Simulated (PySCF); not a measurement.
Gas-phase reaction: 3 i-Si4H10 + 2 Br2 ⇌ 5 Si2H6 + 2 SiBr2

Computed with PySCF and rigid-rotor harmonic-oscillator thermochemistry at 1 bar. † marks an energy on the PBE0/def2-TZVP geometry and frequencies; other levels use their own. MP2 and CCSD(T) freeze the core. 6-31G* has spherical d functions here. All species are closed-shell singlets. Br: all electrons, no relativistic terms. MP2 isn't extrapolated to the basis-set limit. CCSD(T) isn't extrapolated to the basis-set limit.

```csv
level,"ΔH°(298 K), kJ"
CCSD(T)/def2-SVP†,-238
HF/6-31G*,…
HF/def2-TZVP†,-306
M06-2X/def2-TZVP†,…
MP2/def2-TZVPP†,-243
PBE/def2-SVP,…
PBE/def2-TZVP†,…
PBE0/def2-TZVP,-202
r2SCAN/def2-TZVP†,-206
LDA/def2-TZVP†,-164
```

Problem. What belongs in the gaps?

Solution. 
- HF/6-31G*, ΔH°(298 K), kJ: -293
- M06-2X/def2-TZVP†, ΔH°(298 K), kJ: -260
- PBE/def2-SVP, ΔH°(298 K), kJ: -200
- PBE/def2-TZVP†, ΔH°(298 K), kJ: -208
